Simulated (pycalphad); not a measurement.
CALPHAD calculation (pycalphad, COST 507 light-alloy database (1999)), 1 atm. The database dates from 1999; later assessments differ in places, in temperatures and in the compounds included. The system is extrapolated from its subsystems; higher-order compounds may be missing. Phase fractions are per mole of atoms.

Problem. Give the equilibrium state of Mg-0.42Zn-0.57Cu-0.71Al (at.%) at 790 K.

Solution. hcp, fraction 0.946, with 0.25 Zn, 0.02 Cu, 0.53 Al at.%; liquid, fraction 0.054, with 3.4 Zn, 10.1 Cu, 3.8 Al at.%.

Problem. Give the equilibrium state of Mg-0.42Zn-0.57Cu-0.71Al (at.%) at 490 K.

Solution. 
```
T = 490.00 K, P = 101325 Pa, N = 1 mol of atoms
G = -17783 J/mol, H = 4698 J/mol, S = 45.88 J/(mol K)  (SER reference)
chemical potentials (J/mol): Mg -17352, Zn -43320, Cu -55147, Al -32370
phase             fraction      x(Mg)      x(Zn)      x(Cu)      x(Al)
HCP_A3              0.9822     0.9948     0.0034   4.93e-07     0.0018
LAVES_C36           0.0178     0.3334     0.0481     0.3193     0.2992
```

Database names, with the compositions (at.%) that they take in these runs: LAVES_C36: Cu 29-34 Mg 33 Al 28-33 Zn 4-6. HCP_A3 is hcp.
